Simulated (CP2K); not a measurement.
Band structure of CuI (P1, 2 atoms in the cell).

```
CELL_PARAMETERS angstrom
      4.27800     0.00000     0.00000
      2.13900     3.70485     0.00000
      2.13900     1.23495     3.49297
ATOMIC_POSITIONS crystal
  Cu 0.00347 0.00127 0.00056
  I  0.24652 0.24874 0.24944
```

Method: CP2K with PBE, GPW, DZVP-MOLOPT-SR-GTH basis, GTH-PBE potentials (GTH_POTENTIALS).

Settings: CUTOFF = 600 Ry; REL_CUTOFF = 50 Ry; SMEAR/METHOD = FERMI_DIRAC; ELECTRONIC_TEMPERATURE = 116.05 K; KPOINTS/SCHEME = MONKHORST-PACK 6 6 6; GAMMA_CENTERED = T; XC_FUNCTIONAL = PBE; Cu/BASIS_SET = DZVP-MOLOPT-SR-GTH-q11; Cu/POTENTIAL = GTH-PBE-q11; I/BASIS_SET = DZVP-MOLOPT-SR-GTH-q7; I/POTENTIAL = GTH-PBE-q7; METHOD = GPW; EPS_DEFAULT = 1e-10; EXTRAPOLATION = USE_GUESS.

The starting cell has typed, rounded lattice constants, without a prior relaxation at this level. Its atoms were displaced at random from the sites of space group no. 216. Spin-orbit coupling is off. Values carry the incompleteness of an atom-centred basis.

Question: Predict the gap along the standard path and the places of the band edges.

Answer: The gap along the path is 1.17 eV, direct at Γ to within 0.01 eV.

Levels in eV from the top of the valence band on the SCF mesh, bands 6 to 10:
| point | 6 | 7 | 8 | 9 | 10 |
|---|---|---|---|---|---|
| Γ | -1.85 | -0.02 | -0.01 | 0.00 | 1.17 |
| X | -1.79 | -1.74 | -1.50 | -1.48 | 2.79 |
| W | -1.90 | -1.75 | -1.58 | -1.25 | 4.86 |
| K | -1.81 | -1.71 | -1.50 | -1.25 | 3.34 |
| L | -1.82 | -1.79 | -0.77 | -0.75 | 2.43 |
| U | -1.81 | -1.71 | -1.49 | -1.25 | 3.34 |

Higher empty bands are left out: an atom-centred basis made for the valence describes them poorly.
